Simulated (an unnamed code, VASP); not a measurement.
## InP in two plane-wave programs

One calculation is typed for both programs; each brings its own data sets and cutoff. How far apart do they land?

Program: the unnamed code. Level of theory: plane waves, with VASP 6.6.1 beside it; relaxation of cell and atoms at PBE with D3(BJ) and relaxation of cell and atoms at r2SCAN with rVV10. Results are calculated unless marked as measured.

The database entry behind the starting cell differs from later determinations by our own check (0.1 to 0.3 % short, probably kX units), so it need not match the best structure at ambient conditions.

**1. Set-up**

The structure is cubic, space group F-43m (No. 216). The conventional cell has a = 5.861 Å, b = 5.861 Å, c = 5.861 Å, α = 90.00°, β = 90.00°, γ = 90.00°. Nearest to In lie 4 P at 2.54 Å. P has 4 In at 2.54 Å nearest. Farther neighbours are not listed.

**2. VASP: relaxation of cell and atoms, PBE with D3(BJ)**

The relaxed volume is the usual yardstick between codes: its relative difference is about their pressure difference at one cell divided by the bulk modulus.

Lines of VASP's logs that name or quote its potential files are left out.

Input file INCAR:

```
SYSTEM = InP
PREC = Accurate
ENCUT = 520
EDIFF = 1E-06
NELM = 100
ISMEAR = -1
SIGMA = 0.05
LREAL = .FALSE.
ALGO = Normal
GGA = PE
IVDW = 12
NBANDS = 15
LORBIT = 11
LWAVE = .FALSE.
LCHARG = .FALSE.
KPAR = 2
IBRION = 2
NSW = 60
ISIF = 3
EDIFFG = -0.01
```

Input file POSCAR:

```
InP
1.0
    0.0000000000      2.9305000000      2.9305000000
    2.9305000000      0.0000000000      2.9305000000
    2.9305000000      2.9305000000      0.0000000000
In P
1 1
Direct
    0.0000000000      0.0000000000      0.0000000000
    0.2500000000      0.2500000000      0.2500000000
```

Input file KPOINTS:

```
Automatic mesh
0
Gamma
7 7 7
0 0 0
```

PAW data sets: In_d and P (PBE family, release 64).

The run is started by

```console
$ mpirun -np 2 vasp_std
```

Numbers of over 12 decimals in the logs are rounded to 6 here.

The program printed:

```text
[banner, memory and clock lines left out]
running    2 mpi-ranks, on    1 nodes
 distrk:  each k-point on    1 cores,    2 groups
 distr:  one band on    1 cores,    1 groups

 POSCAR found type information on POSCAR InP
 POSCAR found :  2 types and       2 ions
 LDA part: xc-table for (Slater+PW92), standard interpolation
 POSCAR, INCAR and KPOINTS ok, starting setup
 FFT: planning ... GRIDC
 FFT: planning ... GRID_SOFT
 FFT: planning ... GRID
 WAVECAR not read
 entering main loop
       N       E                     dE             d eps       ncg     rms          rms(c)
DAV:   1     0.114645506776E+03    0.11465E+03   -0.86685E+03   600   0.133E+03
DAV:   2    -0.976978995080E+00   -0.11562E+03   -0.11071E+03   649   0.308E+02
DAV:   3    -0.859555450609E+01   -0.76186E+01   -0.75765E+01   817   0.803E+01
DAV:   4    -0.879386354425E+01   -0.19831E+00   -0.19826E+00   739   0.141E+01
DAV:   5    -0.880159377819E+01   -0.77302E-02   -0.77301E-02   928   0.234E+00    0.568E+00
DAV:   6    -0.840528070284E+01    0.39631E+00   -0.64939E-01   936   0.138E+01    0.345E+00
DAV:   7    -0.837599933830E+01    0.29281E-01   -0.17320E-01   852   0.346E+00    0.126E+00
DAV:   8    -0.837633410449E+01   -0.33477E-03   -0.16012E-02   770   0.162E+00    0.349E-01
DAV:   9    -0.837699700700E+01   -0.66290E-03   -0.15217E-03   789   0.466E-01    0.169E-01
DAV:  10    -0.837712348911E+01   -0.12648E-03   -0.23712E-04   942   0.187E-01    0.119E-01
DAV:  11    -0.837719271415E+01   -0.69225E-04   -0.75638E-05   677   0.733E-02    0.224E-02
DAV:  12    -0.837719561550E+01   -0.29013E-05   -0.13566E-05   789   0.569E-02    0.156E-02
DAV:  13    -0.837719589557E+01   -0.28007E-06   -0.10383E-06   489   0.720E-03
   1 F= -.90045202E+01 E0= -.90045168E+01  d E =-.900452E+01
 curvature:   0.00 expect dE= 0.000E+00 dE for cont linesearch  0.000E+00
 trial: gam= 0.00000 g(F)=  0.763E-47 g(S)=  0.807E-02 ort = 0.000E+00 (trialstep = 0.100E+01)
 search vector abs. value=  0.807E-02
 bond charge predicted
       N       E                     dE             d eps       ncg     rms          rms(c)
DAV:   1    -0.848702965415E+01   -0.10983E+00   -0.22133E+00   747   0.306E+01    0.199E+00
DAV:   2    -0.840984748701E+01    0.77182E-01   -0.14677E-01   754   0.875E+00    0.726E-01
DAV:   3    -0.839596512021E+01    0.13882E-01   -0.39467E-02   782   0.428E+00    0.427E-01
DAV:   4    -0.839601251610E+01   -0.47396E-04   -0.22796E-03   614   0.450E-01    0.335E-01
DAV:   5    -0.839570240900E+01    0.31011E-03   -0.22511E-04   677   0.150E-01    0.148E-01
DAV:   6    -0.839564648422E+01    0.55925E-04   -0.98819E-05   851   0.112E-01    0.177E-02
DAV:   7    -0.839564846379E+01   -0.19796E-05   -0.12989E-05   799   0.506E-02    0.595E-03
DAV:   8    -0.839564878119E+01   -0.31740E-06   -0.12944E-06   377   0.237E-02
   2 F= -.90064445E+01 E0= -.90064335E+01  d E =-.192430E-02
 trial-energy change:   -0.001924  1 .order   -0.001951   -0.008069    0.004168
 step:   0.6565(harm=  0.6594)  dis= 0.00000  next Energy=    -9.007161 (dE=-0.264E-02)
 bond charge predicted
       N       E                     dE             d eps       ncg     rms          rms(c)
DAV:   1    -0.840164500550E+01   -0.59965E-02   -0.25359E-01   747   0.996E+00    0.711E-01
DAV:   2    -0.839230624739E+01    0.93388E-02   -0.18071E-02   754   0.323E+00    0.245E-01
DAV:   3    -0.839074685502E+01    0.15594E-02   -0.42536E-03   782   0.142E+00    0.152E-01
DAV:   4    -0.839075152885E+01   -0.46738E-05   -0.24106E-04   614   0.146E-01    0.115E-01
DAV:   5    -0.839073442026E+01    0.17109E-04   -0.25303E-05   727   0.482E-02    0.441E-02
DAV:   6    -0.839073859008E+01   -0.41698E-05   -0.93326E-06   914   0.368E-02    0.740E-03
DAV:   7    -0.839073732488E+01    0.12652E-05   -0.91332E-07   412   0.133E-02    0.124E-03
DAV:   8    -0.839073742356E+01   -0.98685E-07   -0.35707E-07   300   0.120E-02
   3 F= -.90071531E+01 E0= -.90071457E+01  d E =-.263286E-02
 curvature:  -0.33 expect dE=-0.229E-06 dE for cont linesearch -0.229E-06
 trial: gam=-0.00920 g(F)=  0.436E-48 g(S)=  0.695E-06 ort = 0.749E-04 (trialstep = 0.931E+00)
 search vector abs. value=  0.160E-09
 reached required accuracy - stopping structural energy minimisation
```

OUTCAR, selected parts (step 2):

```text
ion  position               nearest neighbor table
   1  0.000  0.000  0.000-   2 2.54   2 2.54   2 2.54   2 2.54
   2  0.250  0.250  0.250-   1 2.54   1 2.54   1 2.54   1 2.54

  LATTYP: Found a face centered cubic cell.
 ALAT       =     5.8610000000

 Subroutine GETGRP returns: Found 24 space group operations
 (whereof 24 operations were pure point group operations)

The static configuration has the point symmetry T_d .

 Found     20 irreducible k-points:

   k-points           NKPTS =     20   k-points in BZ     NKDIM =     20   number of bands    NBANDS=     15

   dimension x,y,z NGX =    32 NGY =   32 NGZ =   32
   dimension x,y,z NGXF=    64 NGYF=   64 NGZF=   64

   ENCUT  =  520.0 eV  38.22 Ry    6.18 a.u.   7.71  7.71  7.71*2*pi/ulx,y,z

   NELECT =      18.0000    total number of electrons

 k-points in reciprocal lattice and weights: Automatic mesh
   0.00000000  0.00000000  0.00000000       0.003
   0.14285714  0.00000000  0.00000000       0.023
   0.28571429  0.00000000  0.00000000       0.023
   0.42857143  0.00000000  0.00000000       0.023
   0.14285714  0.14285714  0.00000000       0.017
   0.28571429  0.14285714  0.00000000       0.070
   0.42857143  0.14285714  0.00000000       0.070
  -0.42857143  0.14285714  0.00000000       0.070
  -0.28571429  0.14285714  0.00000000       0.070
[...]
-0.42857143  0.42857143  0.14285714       0.070
  -0.28571429  0.42857143  0.14285714       0.070

 Edisp (eV)   -0.61080

 average (electrostatic) potential at core
       1 -95.7991       2 -82.8855

 E-fermi :   5.3614

 k-point     1 :       0.0000    0.0000    0.0000
  band No.  band energies     occupation
    ...
      5      -8.9947      2.00000
      6      -6.3906      2.00000
      7       5.0201      1.99783
      8       5.0201      1.99783
      9       5.0201      1.99783
     10       5.6446      0.00692
     11       9.1101      0.00000
     12       9.1101      0.00000
     13       9.1101      0.00000
     14      13.5269      0.00000
    ...

 k-point     2 :       0.1429    0.0000    0.0000
  band No.  band energies     occupation
    ...
      5      -8.9945      2.00000
      6      -6.1645      2.00000
      7       3.2081      2.00000
      8       4.7914      1.99998
      9       4.7914      1.99998
     10       6.6930      0.00000
     11       9.3363      0.00000
     12       9.4496      0.00000
     13       9.4496      0.00000
     14      13.7226      0.00000
    ...

 k-point     3 :       0.2857    0.0000    0.0000
  band No.  band energies     occupation
    ...
      5      -8.9905      2.00000
      6      -5.5510      2.00000
      7       1.1146      2.00000
      8       4.3781      2.00000
      9       4.3781      2.00000
     10       6.7148      0.00000
     11       9.8570      0.00000
     12       9.8570      0.00000
     13      10.7060      0.00000
     14      13.7458      0.00000
    ...

 Edisp (eV)   -0.61642

  Total       0.00310     0.00310     0.00310     0.00000    -0.00000     0.00000
  in kB       0.09711     0.09711     0.09711     0.00000    -0.00000     0.00000
  external pressure =        0.10 kB  Pullay stress =        0.00 kB

  energy-cutoff  :      520.00
  volume of cell :       51.14
      direct lattice vectors                 reciprocal lattice vectors
    -0.000000000  2.945996243  2.945996243    -0.169721873  0.169721873  0.169721873
     2.945996243  0.000000000  2.945996243     0.169721873 -0.169721873  0.169721873
     2.945996243  2.945996243 -0.000000000     0.169721873  0.169721873 -0.169721873

 POSITION                                       TOTAL-FORCE (eV/Angst)
 -----------------------------------------------------------------------------------
     -0.00000      0.00000      0.00000        -0.000000      0.000000      0.000000
      1.47300      1.47300      1.47300         0.000000     -0.000000     -0.000000
 -----------------------------------------------------------------------------------
    total drift:                               -0.000000     -0.000000     -0.000000

  FREE ENERGIE OF THE ION-ELECTRON SYSTEM (eV)
  ---------------------------------------------------
  free  energy   TOTEN  =        -9.0071531115 eV

  energy  without entropy=       -9.0071382091  energy(sigma->0) =       -9.00714566

 reached required accuracy - stopping structural energy minimisation

 total charge
# of ion       s       p       d       tot
------------------------------------------
    1        0.826   0.751   9.898  11.476
    2        1.031   1.489   0.000   2.520
--------------------------------------------------
tot          1.856   2.241   9.898  13.995

[... 3 further parts left out ...]
```

CONTCAR:

```
InP
   1.00000000000000
    -0.0000000000000000    2.9459962429685431    2.9459962429685431
     2.9459962429685431    0.0000000000000000    2.9459962429685431
     2.9459962429685431    2.9459962429685431   -0.0000000000000000
  In              P
     1     1
Direct
     0.0000000000000000    0.0000000000000000    0.0000000000000000
     0.2500000000000000    0.2500000000000000    0.2500000000000000
```

The run keeps the 24 symmetry operations of its start, so it cannot find a distortion of lower symmetry.

**3. The unnamed code: relaxation of cell and atoms, PBE with D3(BJ)**

The unnamed code runs on its default PAW (the set named soft_2) files.

The same cell, functional, mesh and smearing now go to the unnamed code, which takes its cutoff from its data sets.

Input file input.yaml:

```yaml
crystal:
  lattice:
    - [0.0, 2.9305, 2.9305]
    - [2.9305, 0.0, 2.9305]
    - [2.9305, 2.9305, 0.0]
  atoms:
    - { symbol: In, position: [0.0, 0.0, 0.0] }
    - { symbol: P, position: [0.25, 0.25, 0.25] }
hamiltonian:
  xc: pbe
  pseudopotentials: { kind: paw }
  dispersion: d3bj
kpoints:
  mp_grid: { grid: [7, 7, 7] }
scf:
  occupations: { method: fermi_dirac, width: 0.05 }
relax:
  f_tol: 0.01
  max_steps: 60
  cell: { stress_tol: 0.05 }
output:
  forces: true
  stress: true
```

The run is started by

```console
$ dft run input.yaml --threads 4 --pin off --max-ram 9216MiB --backend cpu --events-out ev --progress --plain --runs-dir out
```

The program printed:

```text
Engine: dft, x86_64-unknown-linux-gnu
Pseudopotentials: kind: paw
Pseudopotential: In, paw, valence charge 13, recommended cutoff 420 eV (normal), In.paw
Pseudopotential: P, paw, valence charge 5, recommended cutoff 420 eV (normal), P.paw
Functional definition: PBE
  parameter kappa = 0.804
  parameter beta = 0.066725
  exchange = pbe_x(kappa = kappa, mu = beta*pi^2/3)
  correlation = pbe_c(beta = beta)
Crystal: 2 atoms, lattice volume = 50.333 Å³
Basis set: ecut = 420 eV, 941 PW (Γ), exchange–correlation on 60×60×60 points (8 copies of the dense FFT grid, shifted against one another)
Bands: 13, of which v1, the nominal top of the filled ones, is band 9 counted from 1 (8 counted from 0)
Symmetry: 24 space group operations
Space group: F-43m (ITA 216), of the structure as read, at distance tolerance 3.7e-5 Å
k-points: 20 of 343 (time reversal used)
Non-local potential: In, projectors of the file, l = 0: 2, l = 1: 2, l = 2: 2, l = 3: 2
Non-local potential: P, projectors of the file, l = 0: 2, l = 1: 2, l = 2: 2
PAW form: soft (Blöchl's): semilocal exchange-correlation on the pseudo side does not see the compensation charge
PAW one-centre angular grid: In, 590 points (default); XC on 64 Gauss nodes
PAW one-centre angular grid: P, 110 points (default); XC on 64 Gauss nodes
Initial density: superposition of atomic densities (neutral atoms: chi_scale 0, normalization atom), corrected by the library's trained network
Initial wavefunctions: pseudopotential atomic-orbital guess
Functional: x = pbe(κ = 0.804, μ = 0.219515), c = pbe(β = 0.066725)
SCF iter   1: F=—  HF=-6354.607897 eV  |F-HF|=—  |Δ(HF+E_count)|=         —  Δρ=1.88e-3  dr2=3.75e-3  ethr=1.77e-3  ⟨swp⟩=6.3  Hψ=1750  notcnv=0
preconditioner: auto → none  [insulator: Δε(μ)=0.702 eV  Ē_g=14.743 eV  σ=0.050 eV  W_gap=1.00  n_scr=14 (ndim 8)  ℏωp=22.2 eV  f_vac=0.021  D(μ)=0.00/eV (n_scr^D=0)  ε∞_Penn≈3.3]
SCF iter   2: F=—  HF=-6354.605758 eV  |F-HF|=—  |Δ(HF+E_count)|=   2.14e-3  Δρ=1.16e-3  dr2=6.70e-4  ethr=2.08e-5  ⟨swp⟩=2.0  Hψ=645  notcnv=0
SCF iter   3: F=—  HF=-6354.605573 eV  |F-HF|=—  |Δ(HF+E_count)|=   1.86e-4  Δρ=3.50e-4  dr2=6.12e-5  ethr=3.72e-6  ⟨swp⟩=2.0  Hψ=450  notcnv=0
SCF iter   4: F=—  HF=-6354.605608 eV  |F-HF|=—  |Δ(HF+E_count)|=   3.56e-5  Δρ=1.17e-4  dr2=5.19e-6  ethr=3.40e-7  ⟨swp⟩=2.0  Hψ=444  notcnv=0
SCF iter   5: F=—  HF=-6354.605610 eV  |F-HF|=—  |Δ(HF+E_count)|=   1.60e-6  Δρ=5.83e-5  dr2=1.68e-6  ethr=2.88e-8  ⟨swp⟩=2.0  Hψ=451  notcnv=0
SCF iter   6: F=-6354.605610 eV  HF=-6354.605610 eV  |F-HF|=1.71e-8  |Δ(HF+E_count)|=   2.71e-7  Δρ=9.59e-6  dr2=4.45e-8  ethr=5.56e-10  ⟨swp⟩=4.0  Hψ=1091  notcnv=0
SCF 1 converged in 6 iterations: F = -6354.605610 eV  dr2 = 4.45e-8
  greatest PAW one-centre occupation: 0.981 electrons in one spin orbital (limit 2), on the In atom at site 0 (counted from 0), in its partial waves of l = 2
relax step   1: F+E_penalty+E_count = -6354.60560955 eV  Δ(F+E_penalty+E_count) = +0.000e0 eV  max|allowed force component| = 2.776e-16 eV/Å  Δτ_max = 0.0000 Å  P = +1.121 GPa  Ω = 50.333 Å³  (6 SCF iters, dr2 threshold 1.00e-7 eV, accepted)
[...]
relax step   2: F+E_penalty+E_count = -6354.60821506 eV  Δ(F+E_penalty+E_count) = -2.606e-3 eV  max|allowed force component| = 8.327e-17 eV/Å  Δτ_max = 0.0000 Å  P = -0.146 GPa  Ω = 51.287 Å³  energy of the carried Pulay correction = -2.278e-4 eV  (5 SCF iters, dr2 threshold 2.00e-7 eV, accepted)
[...]
relax step   3: F+E_penalty+E_count = -6354.60829422 eV  Δ(F+E_penalty+E_count) = -7.916e-5 eV  max|allowed force component| = 8.789e-17 eV/Å  Δτ_max = 0.0000 Å  P = -0.004 GPa  Ω = 51.175 Å³  energy of the carried Pulay correction = -2.012e-4 eV  (4 SCF iters, dr2 threshold 5.36e-8 eV, accepted)
[...]
relax step   4: F+E_penalty+E_count = -6354.60848792 eV  Δ(F+E_penalty+E_count) = -1.937e-4 eV  max|allowed force component| = 9.021e-17 eV/Å  Δτ_max = 0.0000 Å  P = -0.004 GPa  Ω = 51.175 Å³  stress off target by 3.51e-3 GPa  SCF on the basis re-selected at this cell (its energy is not comparable with the rows above)  (5 SCF iters)
basis re-selected at this cell: Δ(F+E_penalty+E_count) = -1.937e-4 eV, ΔP = +0.000 GPa vs the last step (what re-selecting the basis moved, of the pressure what is left beyond the Pulay correction that the steps carried, after the strain that the cell walked since its last selection, with what the two solves' SCF thresholds leave and, on support functions, any second-order correction that the steps lacked; it is no m [...]
SCF converged after 5 iterations
Free energy (F): -6354.608488 eV
Harris-Foulkes:  -6354.608488 eV  (|F-HF|=4.18e-11)
Internal energy: -6354.608473 eV  (E = F + TS)
E sigma→0 (E₀):  -6354.608480 eV
Entropy (-TS):   -0.000015 eV (-0.007 meV/atom)
Fermi energy:    7.130527 eV
--- Per-component energies (eV) ---
  E_band       = -55.133569
  E_kinetic    = 313.263205
  E_local      = -1408.267453  (includes V_loc(G=0)·N_el)
  E_nonlocal   = 401.426833
  E_hartree    = 555.236932
  E_xc         = -276.464072
  E_vxc        = -159.688309  (∫ρ·V_xc dr)
  E_paw        = -4725.206246  (= ΣΔE_a)
  E_vpaw       = -312.341810  (= ΣTr[D̂ρ^β])
  E_aug_tail   = 0.000029  (compensation charges beyond the density's cutoff)
  E_ewald      = -1213.981634
  E_disp       = -0.616067  (pairwise vdW)
  E_smearing   = -0.000015  (= −TS)
  E_closure    = 0.000000  (closes the sum)
  Σ components = -6354.608488   (vs F -6354.608488, Δ=0.00e0)
--- Forces (eV/Å), atoms counted from 1 ---
  atom   1  In     0.00000000    -0.00000000    -0.00000000
  atom   2  P     -0.00000000     0.00000000     0.00000000
  max |Σ_I F_I| component: 5.09e-17 eV/Å
--- Stress (GPa, compression-positive) ---
       -0.003507       0.000000       0.000000
       -0.000000      -0.003507       0.000000
        0.000000       0.000000      -0.003507
  P = ⅓ Tr σ = -0.0035 GPa (-0.035 kbar)
--- Relaxed structure (3 steps of the walk, 3 accepted, 1 SCFs on fresh bases) ---
  F+E_penalty+E_count = -6354.60848792 eV   max|allowed force component| = 9.021e-17 eV/Å   (the final SCF, on the basis selected at the relaxed cell)
  cell:  # Å, volume = 51.1746 Å³
    - [0, 2.946738, 2.946738]
    - [2.946738, 0, 2.946738]
    - [2.946738, 2.946738, 0]
  atoms:
    - { symbol: In, position: [0, 0, 0] }
    - { symbol: P, position: [0.25, 0.25, 0.25] }
```

Run time: 1.2 s. Hardware: 4 threads of AMD EPYC 7R13 (Zen 3), shared host; peak memory 0.39 GiB.

**4. Side by side**

Known differences besides the PAW data sets themselves: both relaxations stop at a tolerance, which leaves soft axes loose, and VASP keeps its plane-wave basis; the cutoff is 420 eV in the unnamed code and 520 eV in VASP; VASP leaves aspherical gradient terms in its spheres out (LASPH is not set), the unnamed code keeps them; the unnamed code adds a Pulay correction to the stress that steers its cell, VASP none. Total energies have different zeros and are not compared.

Compared:

```csv
quantity,unnamed code,VASP,difference
volume (Å³),51.17,51.14,+0.08 %
"edge a after relaxation, in the typed setting (Å)",4.167,4.166,+0.02 %
```

The walks stopped with 0.00 GPa left in the unnamed code and 0.01 GPa in VASP; each walk ends within a tolerance, so the volume difference is uncertain by about these residues over the bulk modulus, most in soft cells.

(Part 1 of 2 ends here.)

[Lines on the potential files, build, host, timing and source positions are cut from VASP's logs without a mark.]

[Logs are printed without paths, hosts, clocks, repeated set-up lines and the standing remarks that a program may print on its own settings, such as how far it seeks lower states.]

[Hosts, paths, dates, database ids (printed as entryN), source tags and the programs' standing remarks are cut or masked in the printed files.]
